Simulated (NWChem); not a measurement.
Molecule: C₂H₆O₂Si; SMILES [SiH3]C1OCO1

```xyz
11

Si     0.1334    -1.6763     0.0000
C     -0.6161     0.0932     0.0000
O     -0.0885     0.9255    -1.0278
C      0.4357     1.7356     0.0000
O     -0.0885     0.9255     1.0278
H     -0.3244    -2.4061     1.2196
H      1.6195    -1.5542     0.0000
H     -0.3244    -2.4061    -1.2196
H     -1.7276     0.0930     0.0000
H      0.0207     2.7646     0.0000
H      1.5436     1.7797     0.0000
```
Atoms are numbered in this order, from 1.

Program: NWChem. All runs use the structure optimised with PBE0/def2-SVP. Level: PBE0/def2-SVP with SMD (1 M gas to 1 M solution), gas-phase geometry. Reactions with the solvent are ignored.

For solvent water:

| Quantity | Value |
|---|---|
| cavity-dispersion-structure term (kcal/mol) | 3.3 |

### Question
What are these values for solvent toluene?

### Answer
| Property | Value |
|---|---|
| cavity-dispersion-structure term (kcal/mol) | -0.9 |
